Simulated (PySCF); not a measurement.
Gas-phase reaction: W2O6 + 2 H2O = 2 WO2(OH)2

Method: PySCF energies plus ideal-gas RRHO corrections (1 bar). † marks an energy on the PBE0/def2-TZVP geometry and frequencies. CCSD(T) freezes the core. All species are closed-shell singlets. B3LYP is the form with VWN-RPA correlation. W: scalar-relativistic def2 core potential, no spin-orbit coupling. No R ln 2 is added for the mirror-image form of WO2(OH)2. W2O6: computed as isolated molecules; such fragments, hydroxides, amides, oligomers or adducts are transient or little studied in the gas. CCSD(T) isn't extrapolated to the basis-set limit. The harmonic model lacks anharmonicity and excited electronic states, which grow with temperature; levels with a mode under 35 cm⁻¹ are left out. Soft modes under 120 cm⁻¹ make the harmonic entropy rough for W2O6. Warning, large T1 diagnostic: W2O6, WO2(OH)2 (CCSD(T)/def2-SVP†).

ΔH° and ΔS° at 298 K: B3LYP/def2-TZVP† -187 kJ, -99 J/K; CCSD(T)/def2-SVP† -168 kJ, -99 J/K; HF/def2-TZVP† -193 kJ, -99 J/K; M06-2X/def2-TZVP† -188 kJ, -99 J/K; PBE/def2-TZVP† -179 kJ, -99 J/K.

**Question.** With the heat capacities included, give log10 K (1 bar) at 600, 1000, 1600, 1800, 2500 K from B3LYP/def2-TZVP†, CCSD(T)/def2-SVP†, HF/def2-TZVP†, M06-2X/def2-TZVP†, PBE/def2-TZVP†.

**Answer.** 
| T (K) | B3LYP/def2-TZVP† | CCSD(T)/def2-SVP† | HF/def2-TZVP† | M06-2X/def2-TZVP† | PBE/def2-TZVP† |
|---|---|---|---|---|---|
| 600 | 11.2 | 9.6 | 11.7 | 11.3 | 10.5 |
| 1000 | 5.0 | 4.0 | 5.3 | 5.0 | 4.6 |
| 1600 | 1.7 | 1.1 | 1.9 | 1.7 | 1.4 |
| 1800 | 1.1 | 0.6 | 1.3 | 1.1 | 0.9 |
| 2500 | -0.2 | -0.5 | 0.0 | -0.1 | -0.3 |
